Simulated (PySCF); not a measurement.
Gas-phase reaction: 3 CF4 + 2 C2H5F ⇌ 2 CH2FCF3 + 3 CH2F2

Computed with PySCF and rigid-rotor harmonic-oscillator thermochemistry at 1 bar. † marks an energy on the PBE0/def2-TZVP geometry and frequencies. All species are closed-shell singlets.

BLYP/def2-TZVP† gives ΔH°(298 K) = 144 kJ.

Problem. What do PBE/def2-TZVP†, ωB97M-V/def2-TZVP†, r2SCAN/def2-TZVP† give?

Solution. PBE/def2-TZVP†: 172 kJ; ωB97M-V/def2-TZVP†: 183 kJ; r2SCAN/def2-TZVP†: 193 kJ. For scale, ΔH°(298 K) is 144 kJ at this level, 183 kJ at ωB97M-V/def2-TZVP†, and runs from 121 to 248 kJ over the 20 levels computed.
